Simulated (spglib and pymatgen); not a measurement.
An unreduced description of a crystal follows.

```yaml
crystal:
  lattice:
    - [5.91799, 0.00000, 0.00000]
    - [5.91799, 5.33574, 0.00000]
    - [5.91799, 5.33574, 6.36608]
  atoms:
    - { symbol: B, position: [0.51080, 0.53830, 0.26893] }
    - { symbol: B, position: [0.34206, 0.62982, 0.84615] }
    - { symbol: B, position: [0.74984, 0.96108, 0.34615] }
    - { symbol: B, position: [0.24984, 0.53830, 0.76893] }
    - { symbol: B, position: [0.84206, 0.20704, 0.26893] }
    - { symbol: B, position: [0.08110, 0.62982, 0.34615] }
    - { symbol: B, position: [0.01080, 0.96108, 0.84615] }
    - { symbol: B, position: [0.58110, 0.20704, 0.76893] }
    - { symbol: Dy, position: [0.05619, 0.17140, 0.97020] }
    - { symbol: Dy, position: [0.03571, 0.17140, 0.47020] }
    - { symbol: Dy, position: [0.53571, 0.99672, 0.64488] }
    - { symbol: Dy, position: [0.55619, 0.99672, 0.14488] }
    - { symbol: Ru, position: [0.22778, 0.65228, 0.48932] }
    - { symbol: Ru, position: [0.72778, 0.51584, 0.62576] }
    - { symbol: Ru, position: [0.36412, 0.51584, 0.12576] }
    - { symbol: Ru, position: [0.86412, 0.65228, 0.98932] }
```

Find the space group, the conventional cell and the occupied Wyckoff positions.

Orthorhombic, point group mmm, Pearson symbol oP16; the primitive cell holds 16 atoms. Sites, in one of the equivalent choices of origin:

Space group Pnma (No. 62); a = 5.918 Å, b = 5.336 Å, c = 6.366 Å, α = β = γ = 90.00°

```tsv
atom	site	symmetry	x	y	z
Dy	4c	.m.	0.0102	0.2500	0.3373
B	8d	1	0.1305	0.5844	0.0386
Ru	4c	.m.	0.3182	0.7500	0.3182
```

The structure is the DFT-relaxed one (GGA, GGA+U or r2SCAN) of Materials Project entry mp-1189977. Analysis: spglib and pymatgen, 0.01 Å.
